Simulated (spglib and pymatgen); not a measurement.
## La$_{2}$SiC(NO$_{2}$)$_{2}$ in P2₁/c

Space group P2₁/c (No. 14); a = 6.5753 Å, b = 12.9162 Å, c = 6.6802 Å, α = γ = 90.00°, β = 105.28°

| atom | site | symmetry | x | y | z |
|---|---|---|---|---|---|
| La | 4e | 1 | 0.5883 | 0.4009 | 0.2811 |
| La | 4e | 1 | 0.0304 | 0.1452 | 0.3302 |
| Si | 4e | 1 | 0.0923 | 0.4007 | 0.3128 |
| C | 4e | 1 | 0.5260 | 0.1518 | 0.2686 |
| N | 4e | 1 | 0.4253 | 0.0977 | 0.3616 |
| N | 4e | 1 | 0.6296 | 0.2043 | 0.1759 |
| O | 4e | 1 | 0.1060 | 0.9480 | 0.3707 |
| O | 4e | 1 | 0.2533 | 0.4930 | 0.4157 |
| O | 4e | 1 | 0.0255 | 0.8337 | 0.0406 |
| O | 4e | 1 | 0.2230 | 0.3200 | 0.2029 |

Task: Decompose the zone-centre vibrations into irreducible representations and say which are IR or Raman active.

Result: Point group 2/m, 40 atoms in the primitive cell, 120 modes. Γ = 30Ag + 30Bg + 30Au + 30Bu. Acoustic: Au + 2Bu. IR active: 29Au + 28Bu. Raman active: 30Ag + 30Bg. Silent: none. (Labels as in phonopy's character tables, standard setting.)

Structure: Materials Project mp-1204122, relaxed with DFT. (spglib and pymatgen; tolerance 0.01 Å.)
